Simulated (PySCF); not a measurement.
AlF, SMILES [F][Al] (connectivity only; charge and spin as stated), neutral, multiplicity 1. Atoms are numbered in the order given.

```xyz
2

Al     0.0000     0.0000    -0.6813
F      0.0000     0.0000     0.9840
```
Charge 0, spin multiplicity 1.

Geometry: PBE0-D3(BJ)/def2-TZVPD.

Calculation: B3LYP/pcSseg-2 run with PySCF.

GIAO shieldings, no solvent; atoms alike by connectivity are averaged. δ = σ(ref) − σ: ¹⁹F against CFCl3 (σ = 159.6 ppm), references at their B3LYP-D3(BJ)/def2-TZVP geometries, non-relativistic.

Estimate the chemical shifts. (The exact figures need the calculation; the answer reports its results.)


```tsv
nucleus	atoms	count	δ (ppm)
¹⁹F	F2	1	-6.9
```
